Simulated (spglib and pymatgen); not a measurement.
## Sr₃EuRhO₆: one structure

Space group R-3c, hexagonal axes (No. 167); a = 9.8898 Å, b = 9.8898 Å, c = 11.6446 Å, α = 90.00°, β = 90.00°, γ = 120.00°

| atom | site | symmetry | x | y | z |
|---|---|---|---|---|---|
| Sr | 18e | .2 | 0.3688 | 0.3688 | 0.2500 |
| Eu | 6a | 32 | 0.0000 | 0.0000 | 0.2500 |
| Rh | 6b | -3. | 0.0000 | 0.0000 | 0.0000 |
| O | 36f | 1 | 0.1821 | 0.1575 | 0.1069 |

Q: With the formal charges Sr +2, Eu +3, Rh +3, O -2, give the electrostatic site potentials and the Ewald energy per formula unit.

A: Ewald energy -276.14 eV per Sr3EuRhO6 (-26644 kJ/mol). Potentials: Sr (18e) -20.19 V, Eu (6a) -27.27 V, Rh (6b) -32.70 V, O (36f) 20.94 V (zero of potential: the cell average). This is the point-charge term alone, without repulsion, polarisation or covalency.

Structure: Materials Project mp-505615, relaxed with DFT. Worked out with spglib and pymatgen to 0.01 Å.
